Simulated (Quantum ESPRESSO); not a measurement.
# Band energies of Ba$_{2}$PCl at -0.7 % isotropic strain

```
CELL_PARAMETERS angstrom
      2.27714     1.31471     7.39316
     -2.27714     1.31471     7.39316
      0.00000    -2.62942     7.39316
ATOMIC_POSITIONS crystal
  P  0.50000 0.50000 0.50000
  Cl 0.00000 0.00000 0.00000
  Ba 0.75760 0.75760 0.75760
  Ba 0.24240 0.24240 0.24240
```

PBEsol (Quantum ESPRESSO, PseudoDojo norm-conserving, 58 Ry, without SOC); path ΓLB1,BZΓX,QFP1Z,LP; energies in eV from the valence-band maximum.

```
k (1/Å)  point  band 12  band 13  band 14  band 15  band 16  band 17  band 18  band 19
-------  -----  -------  -------  -------  -------  -------  -------  -------  -------
0.00         Γ    -4.26    -4.26    -0.80    -0.08    -0.08     1.99     2.72     2.72
0.23              -4.29    -4.26    -0.76    -0.39    -0.09     2.36     2.55     3.10
0.58              -4.31    -4.28    -0.81    -0.29    -0.08     2.00     2.73     3.80
0.81         L    -4.29    -4.24    -0.93    -0.20    -0.07     1.93     2.61     4.05
0.94              -4.31    -4.26    -0.86    -0.20    -0.10     2.08     2.73     3.83
1.20              -4.45    -4.28    -0.53    -0.34    -0.18     2.78     3.21     3.25
1.33        B1    -4.43    -4.28    -0.50    -0.43    -0.15     2.44     2.77     3.79
1.33         B    -4.43    -4.28    -0.50    -0.43    -0.15     2.44     2.77     3.79
1.43              -4.38    -4.28    -0.59    -0.40    -0.14     2.20     2.40     3.96
1.76              -4.38    -4.27    -0.59    -0.44    -0.13     1.97     2.12     3.25
1.97              -4.32    -4.25    -1.00    -0.26    -0.18     2.14     2.55     3.22
2.19         Z    -4.24    -4.24    -1.22    -0.24    -0.24     2.32     2.95     3.33
2.29              -4.24    -4.24    -1.17    -0.22    -0.22     2.30     2.95     3.16
2.61         Γ    -4.26    -4.26    -0.80    -0.08    -0.08     1.99     2.72     2.72
2.82              -4.28    -4.26    -0.76    -0.37    -0.10     2.39     2.60     2.95
3.14              -4.35    -4.31    -0.61    -0.49    -0.11     2.62     2.80     3.42
3.46              -4.44    -4.29    -0.50    -0.35    -0.18     2.76     3.10     3.33
3.56         X    -4.44    -4.28    -0.46    -0.45    -0.16     2.45     3.14     3.30
3.56         Q    -4.44    -4.28    -0.46    -0.45    -0.16     2.45     3.14     3.30
3.89              -4.31    -4.31    -0.70    -0.11    -0.07     1.10     3.59     4.15
3.99         F    -4.31    -4.31    -0.71    -0.10     0.00     0.98     3.64     4.31
3.99        P1    -4.31    -4.30    -0.75    -0.13    -0.01     1.11     3.54     4.09
4.09              -4.31    -4.30    -0.71    -0.18     0.00     1.11     3.39     3.84
4.27              -4.37    -4.28    -0.62    -0.37    -0.05     1.38     2.97     3.28
4.55              -4.30    -4.25    -1.05    -0.25    -0.19     2.14     2.69     3.31
4.74         Z    -4.24    -4.24    -1.22    -0.24    -0.24     2.32     2.95     3.33
4.74         L    -4.29    -4.24    -0.93    -0.20    -0.07     1.93     2.61     4.05
5.03         P    -4.31    -4.30    -0.75    -0.13    -0.01     1.11     3.54     4.09
```

The PBEsol gap is direct, 0.98 eV at F. Another valence extremum on the path lies within 0.02 eV, too close to call.

Geometry strained from the cell relaxed with PBEsol, atoms relaxed again.
